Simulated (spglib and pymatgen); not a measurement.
The cell below is in an arbitrary setting: basis, origin, orientation and order of atoms are not standard.

```xyz
18
Lattice="2.4689 -1.4254 24.0712 0.0000 -2.8509 12.0356 2.4689 1.4254 -24.0712" Properties=species:S:1:pos:R:3 pbc="T T T"
Ni     1.4811    -1.5705     3.0528
Ni     3.9528    -1.5722     7.0112
Ni     2.7155    -2.2865    11.1301
Ni     2.7155    -2.2832    15.0884
Ni     1.4783    -1.5722     7.0112
Ni     2.7155    -0.8578     9.0706
Ni     2.7155    -3.7087    29.1155
Ni     3.9500    -1.5705     3.0528
Ni     2.7155    -0.8578     1.0614
Ni     2.7155    -2.2800    19.0468
Ni     1.4839    -1.5689    -0.9056
Ni     2.7155    -0.8578     5.0364
Ni     2.7155    -0.8578    13.1049
Ni     1.4782    -2.9944    23.1659
Y      2.7155    -0.8578   -10.8040
Y      0.2466    -2.2833     9.7751
Y      2.7155    -0.8578    -3.6691
Y      2.7155    -0.8578    -7.1616
```

Question: Reduce this cell to its standard setting and name the space group.

Answer: Trigonal, point group -3m, Pearson symbol hR18; the primitive cell holds 18 atoms. Sites, in one of the equivalent choices of origin:

Space group R-3m, hexagonal axes (No. 166); a = b = 4.9379 Å, c = 36.1068 Å, α = β = 90.00°, γ = 120.00°

| atom | site | symmetry | x | y | z |
|---|---|---|---|---|---|
| Y | 6c | 3m | 0.0000 | 0.0000 | 0.0504 |
| Y | 6c | 3m | 0.0000 | 0.0000 | 0.1472 |
| Ni | 6c | 3m | 0.0000 | 0.0000 | 0.2782 |
| Ni | 6c | 3m | 0.0000 | 0.0000 | 0.3883 |
| Ni | 18h | .m | 0.5004 | 0.0008 | 0.1096 |
| Ni | 9e | .2/m | 0.0000 | 0.5000 | 0.0000 |
| Ni | 3b | -3m | 0.0000 | 0.0000 | 0.5000 |

Structure: Materials Project mp-574339, relaxed with DFT. By spglib and pymatgen, symprec 0.01 Å.
